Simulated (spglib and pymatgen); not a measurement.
Space group P-3m1 (No. 164); a = 7.125 Å, b = 7.125 Å, c = 6.076 Å, α = 90.00°, β = 90.00°, γ = 120.00°

```tsv
atom	site	symmetry	x	y	z
Rb	2d	3m.	0.3333	0.6667	0.2429
Li	1a	-3m.	0.0000	0.0000	0.0000
V	1b	-3m.	0.0000	0.0000	0.5000
Cl	6i	.m.	0.3139	0.1570	0.2678
```

All Li atoms are moved by 0.15 Å along [010], the rest is kept.

Question: What space group results, and how do the sites split?

Answer: Monoclinic, point group 2 (order 2, from 12), Pearson symbol mS20. (No energy is implied.) Sites in one of the equivalent settings:

Space group C2 (No. 5); a = 12.341 Å, b = 7.125 Å, c = 6.076 Å, α = β = γ = 90.00°

```tsv
atom	site	symmetry	x	y	z
Rb	4c	1	0.1667	0.5000	0.2429
Li	2a	2	0.0000	0.0211	0.0000
V	2b	2	0.5000	0.5000	0.5000
Cl	4c	1	0.0785	0.2355	0.7322
Cl	4c	1	0.4215	0.2645	0.2678
Cl	4c	1	0.1570	0.0000	0.2678
```

The structure is the DFT-relaxed one (GGA, GGA+U or r2SCAN) of Materials Project entry mp-1206399. By spglib and pymatgen, symprec 0.01 Å.
